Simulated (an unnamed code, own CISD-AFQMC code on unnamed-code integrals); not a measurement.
CH2BCl, SMILES `B[C]Cl` (excited triplet) (charge 0, multiplicity 3). This triplet is an excited state, 0.37 eV above the relaxed singlet at the level frozen-core CCSD(T)/cc-pVTZ // PBE0-D3(BJ)/def2-TZVP (unnamed code).

Z-matrix (Å, degrees):
```
B
H 1 1.1928
H 1 1.1980 2 121.65
C 1 1.5001 2 119.20 3 180.00
Cl 4 1.6419 1 136.17 2 -179.99
```
Charge 0, spin multiplicity 3.

Frozen-core correlation energies in cc-pVDZ at a geometry from PBE0-D3(BJ)/def2-TZVP, on an HF energy of -523.12520 Ha (<S^2> = 2.02). Wave-function levels are from the unnamed code, the walk from an own CISD-AFQMC code on the unnamed code integrals (time step 0.005/Ha, trial state from CCSD amplitudes, largest double 0.02).

```csv
level,correlation energy (mHa)
MP2,-301.3
CCSD,-343.2
CCSD(T),-352.8
CCSDT(Q),-354.8
```

What correlation energy does phaseless AFQMC give, and where does it lie among these levels?

-354.9 ± 0.4 mHa (one standard error). AFQMC minus each level: MP2 -53.6 mHa, CCSD -11.7 mHa, CCSD(T) -2.1 mHa, CCSDT(Q) -0.1 mHa.
